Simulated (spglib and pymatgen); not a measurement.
Space group R3c, hexagonal axes (No. 161); a = 5.924 Å, b = 5.924 Å, c = 14.955 Å, α = 90.00°, β = 90.00°, γ = 120.00°

```
atom  site  symmetry       x       y       z
----  ----  --------  ------  ------  ------
Lu      6a        3.  0.0000  0.0000  0.2785
Bi      6a        3.  0.0000  0.0000  0.4931
O      18b         1  0.3660  0.0789  0.2167
```

All Bi atoms are moved by 0.15 Å along [010], the rest is kept.

**Question.** What space group results, and how do the sites split?

**Answer.** Triclinic, point group 1 (order 1, from 6), Pearson symbol aP10. (No energy is implied.) Sites in one of the equivalent settings:

Space group P1 (No. 1); a = b = 5.9238 Å, c = 6.0454 Å, α = β = 60.66°, γ = 60.00°

```tsv
atom	site	symmetry	x	y	z
Lu	1a	1	0.7785	0.7785	0.6646
Lu	1a	1	0.2785	0.2785	0.1646
Bi	1a	1	0.9931	0.9678	0.0206
Bi	1a	1	0.4931	0.4678	0.5206
O	1a	1	0.9296	0.5826	0.3500
O	1a	1	0.5826	0.1378	0.3500
O	1a	1	0.1378	0.9296	0.3500
O	1a	1	0.0826	0.4296	0.8500
O	1a	1	0.6378	0.0826	0.8500
O	1a	1	0.4296	0.6378	0.8500
```

The structure is the DFT-relaxed one (GGA, GGA+U or r2SCAN) of Materials Project entry mp-1176501. Worked out with spglib and pymatgen to 0.01 Å.
